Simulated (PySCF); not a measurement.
Gas-phase reaction: 4 (CH3)2SiH2 + 2 C2H5 + 2 HCOOH ⇌ 4 (CH3)3SiOH + C2H6

Energies from PySCF, thermal terms from the rigid-rotor harmonic-oscillator model, ideal gas at 1 bar. S°(298 K) at PBE0/def2-TZVP differs from the NASA 1993 table for C2H5 (+9 J/mol/K); whether the harmonic model or the table's entry is off was not settled. † marks an energy on the PBE0/def2-TZVP geometry and frequencies; other levels use their own. 6-31G* has spherical d functions here. Open shells (unrestricted): C2H5 (multiplicity 2); the rest are closed-shell singlets. B3LYP is the form with VWN-RPA correlation. The harmonic model lacks anharmonicity and excited electronic states, which grow with temperature; levels with a mode under 35 cm⁻¹ are left out. Internal rotation in (CH3)2SiH2, C2H5, HCOOH, (CH3)3SiOH, C2H6 is treated as a harmonic vibration of one conformer, which makes the entropy rough.

```csv
level,"ΔE electronic, kJ","ΔH°(298 K), kJ","ΔS°(298 K), J/K","ΔG°(800 K), kJ"
B3LYP/6-31G*,-1013,-947,-487,-570
B3LYP/def2-TZVP†,-1089,-1023,-485,-648
BLYP/def2-TZVP†,-1025,-959,-485,-585
HF/6-31G*,-915,-851,-490,-471
HF/def2-TZVP†,-990,-924,-485,-550
PBE0/def2-TZVP,-1144,-1078,-485,-703
r2SCAN/def2-TZVP†,-1151,-1086,-485,-711
ωB97X-V/def2-TZVP†,-1182,-1116,-485,-742
```
ΔH° is lowest at ωB97X-V/def2-TZVP† and highest at HF/6-31G*. No reference value is set beside these.
